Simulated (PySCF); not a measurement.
C$_{3}$H$_{8}$B$_{3}$O$_{3}$ (SMILES [CH2]B1OB(C)OB(C)O1), doublet, geometry from GFN2-xTB; MP2/3-21G (PySCF).

The PySCF input:
```python
from pyscf import gto, scf, mp

mol = gto.Mole()
mol.atom = '''
    C    -0.26100714    2.93394612    0.24581872
    B    -0.12611304    1.42106687    0.11805873
    O    -1.23641794    0.63278972   -0.08469007
    B    -1.12369585   -0.72122454   -0.20164572
    C    -2.41322364   -1.61752584   -0.44065658
    O     0.11617926   -1.29313836   -0.11300950
    B     1.23765692   -0.53490907    0.09028206
    C     2.66462370   -1.22252707    0.20857732
    O     1.10871613    0.81748278    0.20330104
    H    -1.21108123    3.43410707    0.18319979
    H     0.58713662    3.57583834    0.40503417
    H    -2.88036857   -1.37089439   -1.39088603
    H    -2.17521075   -2.67612610   -0.44619867
    H    -3.15924620   -1.43755258    0.32885779
    H     3.44509617   -0.59920385   -0.21720253
    H     2.91814164   -1.37899353    1.25484862
    H     2.68611502   -2.19227379   -0.27837725
'''
mol.basis = '3-21g'
mol.spin = 1
mol.verbose = 4
mol.build()

mf = scf.UHF(mol)
mf.kernel()

pt = mp.MP2(mf, frozen=9)
pt.kernel()
print('E(MP2) = %.10f' % pt.e_tot)
mf.analyze()
```

It wrote (shortened):

```
PySCF version 2.14.0

[INPUT] verbose = 4
[INPUT] num. atoms = 17
[INPUT] num. electrons = 65
[INPUT] charge = 0
[INPUT] spin (= nelec alpha-beta = 2S) = 1
[INPUT] symmetry False subgroup None
[INPUT] Mole.unit = angstrom
[INPUT] Symbol           X                Y                Z      unit          X                Y                Z       unit  Magmom
[...]
nuclear repulsion = 404.364811218097
number of shells = 61
number of NR pGTOs = 159
number of NR cGTOs = 97
basis = 3-21g
ecp = {}

******** <class 'pyscf.scf.uhf.UHF'> ********
method = UHF
initial guess = minao
damping factor = 0
level_shift factor = 0
DIIS = <class 'pyscf.scf.diis.CDIIS'>
diis_start_cycle = 1
diis_space = 8
diis_damp = 0
SCF conv_tol = 1e-09
SCF conv_tol_grad = None
SCF max_cycles = 50
direct_scf = True
direct_scf_tol = 1e-13
number electrons alpha = 33  beta = 32
Set gradient conv threshold to 3.16228e-05
init E= -416.774124827992

cycle= 1 E= -414.817297524503  delta_E= 1.96  |g|= 0.536  |ddm|= 2.73
cycle= 2 E= -414.940696478939  delta_E= -0.123  |g|= 0.262  |ddm|= 0.663
cycle= 3 E= -414.964617609633  delta_E= -0.0239  |g|= 0.0504  |ddm|= 0.229
cycle= 4 E= -414.966615572764  delta_E= -0.002  |g|= 0.0107  |ddm|= 0.0805
cycle= 5 E= -414.966798613681  delta_E= -0.000183  |g|= 0.00583  |ddm|= 0.0239
cycle= 6 E= -414.966861491769  delta_E= -6.29e-05  |g|= 0.00255  |ddm|= 0.0157
cycle= 7 E= -414.966873986036  delta_E= -1.25e-05  |g|= 0.000869  |ddm|= 0.00854
cycle= 8 E= -414.966874909676  delta_E= -9.24e-07  |g|= 0.000354  |ddm|= 0.00212
cycle= 9 E= -414.966875067696  delta_E= -1.58e-07  |g|= 0.000113  |ddm|= 0.000828
cycle= 10 E= -414.966875091797  delta_E= -2.41e-08  |g|= 3.6e-05  |ddm|= 0.000308
cycle= 11 E= -414.966875093877  delta_E= -2.08e-09  |g|= 1.24e-05  |ddm|= 9.89e-05
cycle= 12 E= -414.966875094069  delta_E= -1.92e-10  |g|= 3.84e-06  |ddm|= 3.15e-05
Extra cycle  E= -414.966875094085  delta_E= -1.59e-11  |g|= 2.12e-06  |ddm|= 6.27e-06
converged SCF energy = -414.966875094085  <S^2> = 0.75782249  2S+1 = 2.0078073

******** <class 'pyscf.mp.ump2.UMP2'> ********
nocc = (np.int64(24), np.int64(23)), nmo = (88, 88)
frozen orbitals 9
E(UMP2) = -415.696303176709  E_corr = -0.72942808262399
E(SCS-UMP2) = -415.687758786961  E_corr = -0.720883692876632
E_corr(same-spin) = -0.178188468775564
E_corr(oppo-spin) = -0.551239613848426
E(MP2) = -415.6963031767
**** SCF Summaries ****
Total Energy =                        -414.966875094084799
Nuclear Repulsion Energy =             404.364811218097088
One-electron Energy =                -1368.565359226906367
Two-electron Energy =                  549.233672914724480
Two-electron Coulomb Energy =          604.219916286452531
DFT Exchange-Correlation Energy =      -54.986243371728051
**** MO energy ****
                             alpha | beta                alpha | beta
[...]
To work with the spin densities directly, `use mulliken_meta_spin()` only printing them here.

 ** Mulliken spin pop alpha/beta on meta-lowdin orthogonal AOs **
 ** Mulliken Spin Density (per AO)  **
spin_pop of  0 C 1s       -0.00001
spin_pop of  0 C 2s        0.06172
spin_pop of  0 C 3s       -0.00032
spin_pop of  0 C 2px       0.05361
spin_pop of  0 C 2py       0.03791
spin_pop of  0 C 2pz       0.85939
spin_pop of  0 C 3px      -0.00023
spin_pop of  0 C 3py      -0.00027
spin_pop of  0 C 3pz       0.00662
spin_pop of  1 B 1s       -0.00001
spin_pop of  1 B 2s       -0.01008
spin_pop of  1 B 3s       -0.00082
spin_pop of  1 B 2px       0.00081
spin_pop of  1 B 2py      -0.01825
spin_pop of  1 B 2pz       0.07018
spin_pop of  1 B 3px      -0.00007
spin_pop of  1 B 3py      -0.00199
spin_pop of  1 B 3pz       0.00002
spin_pop of  2 O 1s       -0.00000
spin_pop of  2 O 2s        0.00082
spin_pop of  2 O 3s       -0.00000
spin_pop of  2 O 2px       0.00045
spin_pop of  2 O 2py       0.00041
spin_pop of  2 O 2pz       0.02025
spin_pop of  2 O 3px      -0.00005
spin_pop of  2 O 3py       0.00002
spin_pop of  2 O 3pz       0.00009
spin_pop of  3 B 1s       -0.00000
spin_pop of  3 B 2s       -0.00058
spin_pop of  3 B 3s       -0.00001
spin_pop of  3 B 2px      -0.00020
spin_pop of  3 B 2py      -0.00100
spin_pop of  3 B 2pz      -0.00101
spin_pop of  3 B 3px      -0.00003
spin_pop of  3 B 3py      -0.00006
spin_pop of  3 B 3pz       0.00006
spin_pop of  4 C 1s       -0.00000
spin_pop of  4 C 2s       -0.00000
spin_pop of  4 C 3s       -0.00000
spin_pop of  4 C 2px       0.00001
spin_pop of  4 C 2py       0.00002
spin_pop of  4 C 2pz       0.00005
spin_pop of  4 C 3px      -0.00000
spin_pop of  4 C 3py      -0.00000
spin_pop of  4 C 3pz       0.00001
spin_pop of  5 O 1s       -0.00000
spin_pop of  5 O 2s        0.00023
spin_pop of  5 O 3s       -0.00000
spin_pop of  5 O 2px       0.00028
spin_pop of  5 O 2py      -0.00003
spin_pop of  5 O 2pz       0.00374
spin_pop of  5 O 3px      -0.00000
spin_pop of  5 O 3py      -0.00001
spin_pop of  5 O 3pz       0.00003
spin_pop of  6 B 1s       -0.00000
spin_pop of  6 B 2s       -0.00057
spin_pop of  6 B 3s       -0.00001
spin_pop of  6 B 2px      -0.00021
spin_pop of  6 B 2py      -0.00098
spin_pop of  6 B 2pz      -0.00097
spin_pop of  6 B 3px      -0.00002
spin_pop of  6 B 3py      -0.00006
spin_pop of  6 B 3pz       0.00006
spin_pop of  7 C 1s       -0.00000
spin_pop of  7 C 2s       -0.00001
spin_pop of  7 C 3s       -0.00000
spin_pop of  7 C 2px       0.00001
spin_pop of  7 C 2py       0.00002
spin_pop of  7 C 2pz       0.00003
spin_pop of  7 C 3px      -0.00000
spin_pop of  7 C 3py      -0.00000
spin_pop of  7 C 3pz       0.00000
spin_pop of  8 O 1s       -0.00000
spin_pop of  8 O 2s        0.00081
spin_pop of  8 O 3s       -0.00000
spin_pop of  8 O 2px       0.00048
spin_pop of  8 O 2py       0.00037
spin_pop of  8 O 2pz       0.02013
spin_pop of  8 O 3px      -0.00004
spin_pop of  8 O 3py       0.00001
spin_pop of  8 O 3pz       0.00008
spin_pop of  9 H 1s       -0.05068
spin_pop of  9 H 2s        0.00036
spin_pop of  10 H 1s       -0.05068
spin_pop of  10 H 2s        0.00036
spin_pop of  11 H 1s       -0.00002
spin_pop of  11 H 2s        0.00000
spin_pop of  12 H 1s       -0.00006
spin_pop of  12 H 2s       -0.00000
spin_pop of  13 H 1s       -0.00002
spin_pop of  13 H 2s        0.00000
spin_pop of  14 H 1s       -0.00002
spin_pop of  14 H 2s       -0.00000
spin_pop of  15 H 1s       -0.00001
spin_pop of  15 H 2s       -0.00000
spin_pop of  16 H 1s       -0.00004
spin_pop of  16 H 2s       -0.00000
 ** Mulliken Spin Density (per atom)  **
spin density of  0 C =      1.01841
spin density of  1 B =      0.03979
spin density of  2 O =      0.02198
spin density of  3 B =     -0.00282
spin density of  4 C =      0.00008
spin density of  5 O =      0.00423
spin density of  6 B =     -0.00278
spin density of  7 C =      0.00005
spin density of  8 O =      0.02184
spin density of  9 H =     -0.05032
spin density of  10 H =     -0.05032
spin density of  11 H =     -0.00002
spin density of  12 H =     -0.00006
spin density of  13 H =     -0.00002
spin density of  14 H =     -0.00002
spin density of  15 H =     -0.00001
spin density of  16 H =     -0.00004
 ** Mulliken pop alpha/beta on meta-lowdin orthogonal AOs **
 ** Mulliken pop       alpha | beta **
In total            33.00000 | 32.00000
 ** Mulliken atomic charges   ( Nelec_alpha | Nelec_beta ) **
charge of  0C =     -0.25305  (     3.63573      2.61732 )
charge of  1B =      0.49639  (     2.27170      2.23191 )
charge of  2O =     -0.45513  (     4.23856      4.21658 )
charge of  3B =      0.53810  (     2.22954      2.23236 )
charge of  4C =     -0.40683  (     3.20346      3.20337 )
charge of  5O =     -0.45392  (     4.22908      4.22484 )
charge of  6B =      0.53810  (     2.22956      2.23234 )
charge of  7C =     -0.40668  (     3.20337      3.20331 )
charge of  8O =     -0.45454  (     4.23819      4.21635 )
charge of  9H =      0.11098  (     0.41935      0.46967 )
charge of  10H =      0.11101  (     0.41934      0.46966 )
charge of  11H =      0.10760  (     0.44619      0.44621 )
charge of  12H =      0.10327  (     0.44833      0.44839 )
charge of  13H =      0.10693  (     0.44653      0.44655 )
charge of  14H =      0.10495  (     0.44751      0.44753 )
charge of  15H =      0.10846  (     0.44576      0.44577 )
charge of  16H =      0.10434  (     0.44781      0.44785 )
Dipole moment(X, Y, Z, Debye): -0.07713,  0.58411,  0.09275
```
